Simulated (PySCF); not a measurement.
Gas-phase reaction: CF3 + 3 CH4 = 3 F + 2 C2H6

Method: PySCF energies plus ideal-gas RRHO corrections (1 bar). Table values come from the NASA 1993 polynomials. † marks an energy on the PBE0/def2-TZVP geometry and frequencies; other levels use their own. MP2 freezes the core. 6-31G* has spherical d functions here. Open shells (unrestricted): CF3 (multiplicity 2), F (multiplicity 2); the rest are closed-shell singlets. Spin-orbit splitting is ignored; it lowers the true energy and changes the entropy of F. MP2 isn't extrapolated to the basis-set limit. The table's entry may be an old estimate for CF3 (not checked at source).

| level | ΔH°(298 K), kJ |
|---|---|
| table | 764.5 |
| HF/6-31G* | 440.1 |
| M06-2X/def2-TZVP† | (withheld) |
| MP2/def2-SVP† | (withheld) |
| MP2/def2-TZVPP† | 798.0 |
| PBE/def2-TZVP† | (withheld) |
| r2SCAN/def2-TZVP† | 794.4 |
| LDA/def2-TZVP† | (withheld) |
| ωB97M-V/def2-TZVP† | 764.6 |

**Question.** Some entries are withheld; supply them.

**Answer.** 
- M06-2X/def2-TZVP†, ΔH°(298 K), kJ: 770.7
- MP2/def2-SVP†, ΔH°(298 K), kJ: 759.6
- PBE/def2-TZVP†, ΔH°(298 K), kJ: 837.3
- LDA/def2-TZVP†, ΔH°(298 K), kJ: 1011.2
